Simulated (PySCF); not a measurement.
Gas-phase reaction: Si(NH₂)₄ + 4 SiN = 5 Si + 4 N₂H₂

Computed with PySCF (xtb for GFN2) and rigid-rotor harmonic-oscillator thermochemistry at 1 bar. † marks an energy on the PBE0/def2-TZVP geometry and frequencies; other levels use their own. 6-31G* has spherical d functions here. Open shells (unrestricted): SiN (multiplicity 2), Si (multiplicity 3, electronic degeneracy 9); the rest are closed-shell singlets. GFN2 has no spin-polarisation term. Spin-orbit splitting is ignored; it lowers the true energy and changes the entropy of Si. B3LYP is the form with VWN-RPA correlation. Si(NH₂)₄: computed as isolated molecules; such fragments, hydroxides, amides, oligomers or adducts are transient or little studied in the gas. The harmonic model lacks anharmonicity and excited electronic states, which grow with temperature; levels with a mode under 35 cm⁻¹ are left out. Internal rotation in Si(NH₂)₄ is treated as a harmonic vibration of one conformer, which makes the entropy rough.

| level | ΔE electronic, kJ | ΔH°(298 K), kJ | ΔS°(298 K), J/K | ΔG°(800 K), kJ |
|---|---|---|---|---|
| B3LYP/6-31G* | 1301 | 1303 | 514 | 900 |
| GFN2-xTB | 2119 | 2105 | 496 | 1715 |
| PBE/def2-TZVP† | 1464 | 1467 | 513 | 1066 |
| PBE0/def2-TZVP | 1406 | 1409 | 513 | 1008 |
| r2SCAN/def2-TZVP† | 1544 | 1547 | 513 | 1146 |
| ωB97M-V/def2-TZVP† | 1478 | 1481 | 513 | 1080 |
| ωB97X-V/def2-TZVP† | 1436 | 1439 | 513 | 1038 |
ΔH° is lowest at B3LYP/6-31G* and highest at GFN2-xTB. No reference value is set beside these.
